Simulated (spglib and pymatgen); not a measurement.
**Cs₂MnV₂(BrO₃)₂ in Cmm2**

Space group Cmm2 (No. 35); a = 5.763 Å, b = 17.990 Å, c = 6.032 Å, α = β = γ = 90.00°

```
atom  site  symmetry       x       y       z
----  ----  --------  ------  ------  ------
Cs      4e       m..  0.0000  0.3666  0.0556
Mn      2a       mm2  0.0000  0.0000  0.5442
V       4e       m..  0.0000  0.1997  0.5484
Br      2b       mm2  0.0000  0.5000  0.5274
Br      2a       mm2  0.0000  0.0000  0.9750
O       4c       ..2  0.2500  0.2500  0.4398
O       4e       m..  0.0000  0.1103  0.4542
O       4e       m..  0.0000  0.2020  0.8222
```

Q: List all atoms of the conventional cell.

A: 26 atoms, in fractional coordinates:

```tsv
atom	x	y	z
Cs	0.0000	0.3666	0.0556
Cs	0.0000	0.6334	0.0556
Cs	0.5000	0.1334	0.0556
Cs	0.5000	0.8666	0.0556
Mn	0.0000	0.0000	0.5442
Mn	0.5000	0.5000	0.5442
V	0.0000	0.1997	0.5484
V	0.0000	0.8003	0.5484
V	0.5000	0.3003	0.5484
V	0.5000	0.6997	0.5484
Br	0.0000	0.5000	0.5274
Br	0.5000	0.0000	0.5274
Br	0.0000	0.0000	0.9750
Br	0.5000	0.5000	0.9750
O	0.2500	0.2500	0.4398
O	0.2500	0.7500	0.4398
O	0.7500	0.2500	0.4398
O	0.7500	0.7500	0.4398
O	0.0000	0.1103	0.4542
O	0.0000	0.8897	0.4542
O	0.5000	0.3897	0.4542
O	0.5000	0.6103	0.4542
O	0.0000	0.2020	0.8222
O	0.0000	0.7980	0.8222
O	0.5000	0.2980	0.8222
O	0.5000	0.7020	0.8222
```

The structure is the DFT-relaxed one (GGA, GGA+U or r2SCAN) of Materials Project entry mp-572800. Analysis: spglib and pymatgen, 0.01 Å.
